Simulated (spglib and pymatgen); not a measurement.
Space group P2/m (No. 10); a = 5.7738 Å, b = 3.3445 Å, c = 8.9683 Å, α = 90.00°, β = 101.64°, γ = 90.00°

```csv
atom,site,symmetry,x,y,z
Mn,1a,2/m,0.0000,0.0000,0.0000
Nb,2n,m,0.3674,0.5000,0.6294
Nb,2m,m,0.1185,0.0000,0.3690
C,1g,2/m,0.5000,0.0000,0.5000
C,1f,2/m,0.0000,0.5000,0.5000
S,2n,m,0.2343,0.5000,0.1760
S,2m,m,0.7271,0.0000,0.1775
```

Problem. Decompose the zone-centre vibrations into irreducible representations and say which are IR or Raman active.

Solution. Point group 2/m, 11 atoms in the primitive cell, 33 modes. Γ = 8Ag + 4Bg + 7Au + 14Bu. Acoustic: Au + 2Bu. IR active: 6Au + 12Bu. Raman active: 8Ag + 4Bg. Silent: none. (Labels as in phonopy's character tables, standard setting.)

Problem. State what symmetry allows for the dielectric, piezoelectric and elastic tensors.

Solution. 
```
Item                                                                                                         Value
------------------------  ----------------------------------------------------------------------------------------
Point group                                                                                                    2/m
Centre of inversion                                                                                            yes
Chiral (Sohncke) group                                                                                          no
Spontaneous polarisation                                                                                 forbidden
Dielectric tensor                                                       4 independent; non-zero ε11, ε22, ε33, ε13
Piezoelectric tensor                                                                                      all zero
Elastic tensor            13 independent; non-zero C11, C12, C13, C15, C22, C23, C25, C33, C35, C44, C46, C55, C66
```

(Cartesian frame: b along y, a along x; Voigt indices.)

Structure: Materials Project mp-1221653, relaxed with DFT. Analysis: spglib and pymatgen, 0.01 Å.
